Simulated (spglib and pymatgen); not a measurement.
Total pair distribution g(r) of the ideal crystal, all pairs weighted alike, broadened by a Gaussian of σ = 0.08 Å:

```
r (Å) | g(r)
      2.1 |  0.00
      2.2 |  0.01
      2.3 | # 0.29
      2.4 | ########## 2.03
      2.5 | ############### 2.93
      2.6 | #### 0.89
      2.7 |  0.06
      2.8 |  0.00
      2.9 |  0.00
      3.0 |  0.00
      3.1 |  0.07
      3.2 | ####### 1.45
      3.3 | ############################## 5.97
      3.4 | ########################## 5.16
      3.5 | ##### 0.94
      3.6 |  0.04
      3.7 |  0.00
      3.8 |  0.00
      3.9 |  0.00
      4.0 |  0.00
      4.1 | # 0.18
      4.2 | ######## 1.63
      4.3 | ################ 3.13
      4.4 | ######### 1.73
      4.5 | ##### 1.03
      4.6 | ## 0.35
      4.7 |  0.03
      4.8 | # 0.12
      4.9 | ### 0.64
      5.0 | ##### 1.07
      5.1 | ######## 1.51
      5.2 | ##### 0.98
      5.3 | ### 0.69
      5.4 | ########### 2.26
      5.5 | ########## 1.94
      5.6 | ## 0.35
      5.7 |  0.01
      5.8 |  0.00
      5.9 |  0.00
      6.0 |  0.09
```

Problem. Which structure gives this pair distribution?
(A) LaGa6, P4/nbm, origin choice 1 (No. 125), a = b = 6.0606 Å, c = 7.6973 Å, α = β = γ = 90.00°
(B) LaGa2, P6/mmm (No. 191), a = b = 4.2935 Å, c = 4.4906 Å, α = β = 90.00°, γ = 120.00°
(C) LaCl3, P6₃/m (No. 176), a = b = 7.5440 Å, c = 4.3717 Å, α = β = 90.00°, γ = 120.00°
(D) LaBr2, P6₃/mmc (No. 194), a = b = 4.1369 Å, c = 15.2666 Å, α = β = 90.00°, γ = 120.00°

Solution. B, LaGa2, P6/mmm (No. 191), a = b = 4.2935 Å, c = 4.4906 Å, α = β = 90.00°, γ = 120.00°

Other candidates: LaCl3, DFT-relaxed, Materials Project mp-22896; LaBr2, DFT-relaxed, Materials Project mp-28572; LaGa6, DFT-relaxed, Materials Project mp-644739.

Structure: Materials Project mp-19839, relaxed with DFT. By spglib and pymatgen, symprec 0.01 Å.
